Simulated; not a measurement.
A set of related cells and their net magnetic moment of the cell.

Cell A: a slab of Ni (fcc, Fm-3m) cut along (111), 16 atoms, hexagonal cell of 4.98 Å (21.5 Å²), symmetry P-3m1 within 0.02 Å, 6.0 Å thick under 16 Å of vacuum, in-plane vectors held at the crystal's; planes from bottom to top: Ni4 × 4; all atoms within 0.5 Å of the crystal's sites, so no reconstruction; spin state with PBE: parallel moments, net moment 10.6 μB a cell, k-point mesh 11×11×1.
```
CELL_PARAMETERS angstrom
      4.97914     0.00000     0.00000
      2.48957     4.31206     0.00000
      0.00000     0.00000    22.09817
ATOMIC_POSITIONS crystal
  Ni 0.00000 0.00000 0.36336
  Ni 0.50000 0.00000 0.36336
  Ni 0.00000 0.50000 0.36336
  Ni 0.50000 0.50000 0.36336
  Ni 0.16667 0.16667 0.45410
  Ni 0.66667 0.16667 0.45410
  Ni 0.16667 0.66667 0.45410
  Ni 0.66667 0.66667 0.45410
  Ni 0.83333 0.33333 0.54590
  Ni 0.33333 0.33333 0.54590
  Ni 0.83333 0.83333 0.54590
  Ni 0.33333 0.83333 0.54590
  Ni 0.00000 0.00000 0.63664
  Ni 0.50000 0.00000 0.63664
  Ni 0.00000 0.50000 0.63664
  Ni 0.50000 0.50000 0.63664
```

Cell B: a slab of Ni (fcc, Fm-3m) cut along (111), 17 atoms, hexagonal cell of 4.98 Å (21.5 Å²), symmetry P3m1 within 0.02 Å, 7.1 Å thick under 16 Å of vacuum, in-plane vectors held at the crystal's; planes from bottom to top: Ni4 × 4 | N, its two faces unlike (dipole correction applied); added, foreign or displaced atoms, above the top plane: N bound to 3 Ni at 1.75 Å; spin state with PBE: parallel moments, net moment 8.6 μB a cell, k-point mesh 11×11×1.
```
Ni16N
1.0
    4.97914     0.00000     0.00000
    2.48957     4.31206     0.00000
    0.00000     0.00000    23.21842
Ni N
16 1
Direct
  0.00044   0.99978   0.34548
  0.49978   0.99978   0.34548
  0.00000   0.50000   0.34558
  0.49978   0.50044   0.34548
  0.16690   0.16619   0.43187
  0.66667   0.16667   0.43172
  0.16690   0.66690   0.43187
  0.66619   0.66690   0.43187
  0.83326   0.33326   0.51869
  0.33348   0.33326   0.51869
  0.83326   0.83348   0.51869
  0.33333   0.83333   0.52020
  0.00422   0.99789   0.60949
  0.49789   0.99789   0.60949
  0.00000   0.50000   0.60369
  0.49789   0.50422   0.60949
  0.66667   0.16667   0.65169
```

All numbers come from an electronic-structure code, plane waves with PAW, the program's default PAW set, cutoff 420 eV, 500 eV for r2SCAN. The structures are at rest with PBE, within the held lattices; other levels are single points on them. Neutral cells; Fermi-Dirac smearing of at most 0.10 eV in the solids, energies taken to zero width. The lattices are those relaxed with PBE, so at other levels the solids can be strained, which adds to the spread. The structures are the rest points that the relaxations reached, not proven lowest. The d electrons get no Hubbard U. No search over spin orders was made beyond those shown. No correction for cell size. A dispersion term ran beside these levels; it doesn't touch the electrons. Collinear spins.

Values (μB):

```csv
cell,PBE,r2SCAN
A,10.60,12.75
B,8.59,10.98
```

With PBE the value of A exceeds that of B by 2.01 μB. With r2SCAN the value of A exceeds that of B by 1.77 μB.
